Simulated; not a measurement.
A user runs the unnamed code on NaSr4B3N6 (Im-3m, 14 atoms in the cell) and asks whether the run is sound. The aim is a self-consistent single point with DFT, PBEsol, plane waves, default PAW files made with PBE.

Cell that was meant: a = 6.5744 Å, b = 6.5744 Å, c = 6.5744 Å, α = 109.47°, β = 109.47°, γ = 109.47°.

Part of the input:

Input for the unnamed code:
```yaml
    - { symbol: N, position: [0.322460, 0.322460, 0.000000] }
basis:
  ecutwfc: 420.0 eV
  ecutrho_ratio: 1
kpoints:
  mp_grid:
    grid: [5, 5, 5]
```

Log, with long lists cut:

```
WARN basis.ecutrho_ratio = 1 (ecutrho = 420 eV) is below the records' recommended cutoff
   [... lines left out ...]
PAW frozen core: N, regenerated for the run's functional, and the local potential with it
Initial density: superposition of atomic densities (neutral atoms: chi_scale 0, normalization atom), corrected by the library's trained network
Initial wavefunctions: pseudopotential atomic-orbital guess
Eigensolver: davidson
Functional: x = pbesol(κ = 0.804, μ = 0.12345679012345678), c = pbesol(β = 0.046)
SCF iter   1: F=—  HF=-18189.360629 eV  |F-HF|=—  |Δ(HF+E_count)|=         —  Δρ=5.93e-3  dr2=8.13e-2  ethr=1.77e-3  ⟨swp⟩=6.2  Hψ=2305  notcnv=0  defer=112
all-band conjugate gradients solve this SCF's bands
preconditioner: auto → Resta (q_TF=auto, 2.344 Å⁻¹)
SCF iter   2: F=—  HF=-18189.348153 eV  |F-HF|=—  |Δ(HF+E_count)|=   1.25e-2  Δρ=1.70e-3  dr2=4.64e-3  ethr=9.24e-5  ⟨swp⟩=2.8  Hψ=917  notcnv=0  defer=115
   [... lines left out ...]
SCF iter   6: F=—  HF=-18189.351768 eV  |F-HF|=—  |Δ(HF+E_count)|=   2.21e-3  Δρ=5.72e-5  dr2=5.49e-6  ethr=4.81e-9  ⟨swp⟩=3.0  Hψ=1272  notcnv=0  defer=115
SCF iter   7: F=—  HF=-18189.351770 eV  |F-HF|=—  |Δ(HF+E_count)|=   2.29e-6  Δρ=2.51e-5  dr2=9.64e-7  ethr=4.81e-9  ⟨swp⟩=2.1  Hψ=951  notcnv=0  defer=115
SCF iter   8: F=-18189.351771 eV  HF=-18189.351771 eV  |F-HF|=4.14e-9  |Δ(HF+E_count)|=   9.85e-7  Δρ=1.86e-6  dr2=4.99e-9  ethr=1.14e-10  ⟨swp⟩=20.2  Hψ=4763  notcnv=0
SCF 1 converged in 8 iterations: F = -18189.351771 eV  dr2 = 4.99e-9
Free energy (F): -18189.351771 eV
Internal energy: -18189.351771 eV  (E = F + TS)
E sigma→0 (E₀):  -18189.351771 eV
Fermi energy:    6.672832 eV
--- Forces (eV/Å), atoms counted from 1 ---
  atom   1  Na    -0.00000000     0.00000000    -0.00000000
  atom   2  Sr    -0.00000000     0.00000000     0.00000000
  atom   3  Sr    -0.00000000     0.00000000     0.00000000
  atom   4  Sr    -0.00000000    -0.00000000     0.00000000
  atom   5  Sr    -0.00000000     0.00000000    -0.00000000
  atom   6  B      0.00000000     0.00000000    -0.00000000
  atom   7  B      0.00000000     0.00000000     0.00000000
  atom   8  B      0.00000000     0.00000000     0.00000000
   [... lines left out ...]
  P = ⅓ Tr σ = -2.8841 GPa (-28.841 kbar)
  The stress holds the Pulay correction, which leaves out the density cutoff's part. Without it, at fixed plane waves, as pw.x and ABINIT print it …
settings of this run that can trade accuracy for cost: basis.ecutrho_ratio < 4. Do not mix this run's numbers with those of runs without the same settings …
```

**Question.** Is anything amiss in this input, and did it matter?

**Answer.** The run is not sound. The fault is a density cutoff or grid that is too coarse. The charge density holds wave vectors up to twice those of the orbitals (four times the energy cutoff), and augmentation charges need more still. To fix it, restore the density cutoff. The run converged in 8 iterations without an error; against the sound input the free energy drops by 24.5 meV/atom, the pressure moves little (-2.82 to -2.88 GPa), the largest force goes from 0.138 to 0.059 eV/Å and the gap on the mesh goes from 1.929 to 2.091 eV. The full log also holds (shortened here): “WARN basis.ecutrho_ratio = 1 (ecutrho = 420 eV) is below the records' recommended cutoff”. At a fixed set of plane waves, without the program's Pulay estimate, the pressure is -3.13 GPa against -3.10 GPa.

An input that runs soundly differs in these lines (not the only fix; some lines may just follow from the change or write a value another way):
```diff
-  ecutrho_ratio: 1
```

With that input, the run converged in 7 iterations: free energy E − TS (on the zero of these files) -18189.0084 eV; top of the valence band (on the code's own zero) 6.63 eV; gap on the k-point mesh 1.93 eV; pressure -2.82 GPa; largest force (vector length) 0.138 eV/Å (DFT, PBEsol, plane waves, default PAW files made with PBE).

On the sound input: the starting cell comes from a database of computed structures (which also holds hypothetical and non-ambient phases and stackings), without a prior relaxation at this level. The unnamed code's pressure includes its estimate of the finite-basis (Pulay) stress.
